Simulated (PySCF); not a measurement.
Gas-phase reaction: SnH2 + C4H10 (isobutane) ⇌ SnH4 + C4H8 (trans-2-butene)

Computed with PySCF and rigid-rotor harmonic-oscillator thermochemistry at 1 bar. † marks an energy on the PBE0/def2-TZVP geometry and frequencies; other levels use their own. MP2 and CCSD(T) freeze the core. All species are closed-shell singlets. Sn: scalar-relativistic def2 core potential, no spin-orbit coupling. SnH2: computed as isolated molecules; such fragments, hydroxides, amides, oligomers or adducts are transient or little studied in the gas. MP2 isn't extrapolated to the basis-set limit; its ΔH°(298 K) is 40.0 kJ in def2-SVP and 41.1 kJ in def2-TZVPP. CCSD(T) isn't extrapolated to the basis-set limit. The harmonic model lacks anharmonicity and excited electronic states, which grow with temperature; levels with a mode under 35 cm⁻¹ are left out. Internal rotation in C4H10 (isobutane), C4H8 (trans-2-butene) is treated as a harmonic vibration of one conformer, which makes the entropy rough.

```
level               ΔE electronic, kJ  ΔH°(298 K), kJ  ΔS°(298 K), J/K  ΔG°(600 K), kJ
------------------  -----------------  --------------  ---------------  --------------
BLYP/def2-TZVP†                    55              36               -2              36
CCSD(T)/def2-SVP†                  61              42               -2              43
M06-2X/def2-TZVP†                  64              46               -2              46
MP2/def2-TZVPP†                    60              41               -2              41
PBE/def2-SVP                       61              42                0              41
PBE0/def2-SVP†                     64              46               -2              46
PBE0/def2-TZVP                     57              39               -2              39
LDA/def2-TZVP†                     48              30               -2              30
ωB97X-V/def2-TZVP†                 54              35               -2              36
```
ΔH° is lowest at LDA/def2-TZVP† and highest at M06-2X/def2-TZVP†. No reference value is set beside these.
